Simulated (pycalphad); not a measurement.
Computed with pycalphad from the COST 507 light-alloy database (1999), at 1 atm. The database dates from 1999; later assessments differ in places, in temperatures and in the compounds included. Amounts are mole fractions of atoms.

Q: Give the equilibrium state of Zn-11.98Al (wt.%) at 217 °C.

A: HCP_ZN, fraction 0.740, with 0.33 Al wt.%; FCC_A1, fraction 0.260, with 84.5 Al wt.%.

Q: Give the equilibrium state of Zn-11.98Al (wt.%) at 437 °C.

A: LIQUID, fraction 0.967, with 11.4 Al wt.%; FCC_A1, fraction 0.033, with 33.8 Al wt.%.

FCC_A1 is fcc; HCP_ZN is hcp (Zn).
